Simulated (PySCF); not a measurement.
Gas-phase reaction: 2 H₂S ⇌ S₂ + 4 H

Energies from PySCF (xtb for GFN2), thermal terms from the rigid-rotor harmonic-oscillator model, ideal gas at 1 bar. Table values come from the NASA 1993 polynomials. † marks an energy on the PBE0/def2-TZVP geometry and frequencies; other levels use their own. CCSD(T) freezes the core. Open shells (unrestricted): S₂ (multiplicity 3), H (multiplicity 2); the rest are closed-shell singlets. GFN2 has no spin-polarisation term. CCSD(T) isn't extrapolated to the basis-set limit; its ΔH°(298 K) is 1004.7 kJ in def2-SVP and 1036.4 kJ in def2-TZVPP. The harmonic model lacks anharmonicity and excited electronic states, which grow with temperature; levels with a mode under 35 cm⁻¹ are left out. The table's entry may be an old estimate for S₂ (not checked at source).

log10 K (1 bar standard state):

```
T (K)  table  CCSD(T)/def2-TZVPP†  GFN2-xTB  HF/def2-TZVP†  M06-2X/def2-TZVP†
-----  -----  -------------------  --------  -------------  -----------------
600    -75.8                -75.4     -86.0          -54.9              -73.6
1000   -38.8                -38.6     -44.9          -26.3              -37.5
1200   -29.5                -29.3     -34.6          -19.0              -28.4
1800   -13.9                -13.7     -17.3           -6.9              -13.1
2500    -5.0                 -4.9      -7.5            0.0               -4.5
```
Ten kJ in ΔG° is worth 0.87 decades in K at 600 K and 0.21 at 2500 K.
